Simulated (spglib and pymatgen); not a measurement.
TiMo3: one structure

The cell below is in an arbitrary setting: basis, origin, orientation and order of atoms are not standard.

```yaml
crystal:
  lattice:
    - [5.17430, -2.35414, 5.84749]
    - [-4.38427, 2.82085, -0.48818]
    - [-2.01000, -0.95896, 2.24919]
  atoms:
    - { symbol: Mo, position: [0.55096, 0.58712, 0.15154] }
    - { symbol: Mo, position: [0.79437, 0.31735, 0.16472] }
    - { symbol: Mo, position: [0.30755, 0.85689, 0.13836] }
    - { symbol: Ti, position: [0.05096, 0.08712, 0.15154] }
```

### Question
Find the space group, the conventional cell and the occupied Wyckoff positions.

### Answer
Orthorhombic, point group mmm, Pearson symbol oI8; the primitive cell holds 4 atoms. Sites, in one of the equivalent choices of origin:

Space group Immm (No. 71); a = 3.1652 Å, b = 4.4210 Å, c = 8.9502 Å, α = 90.00°, β = 90.00°, γ = 90.00°

```tsv
atom	site	symmetry	x	y	z
Ti	2d	mmm	0.0000	0.5000	0.0000
Mo	4i	mm2	0.0000	0.0000	0.2434
Mo	2b	mmm	0.5000	0.0000	0.0000
```

The structure is the DFT-relaxed one (GGA, GGA+U or r2SCAN) of Materials Project entry mp-1017983. Worked out with spglib and pymatgen to 0.01 Å.
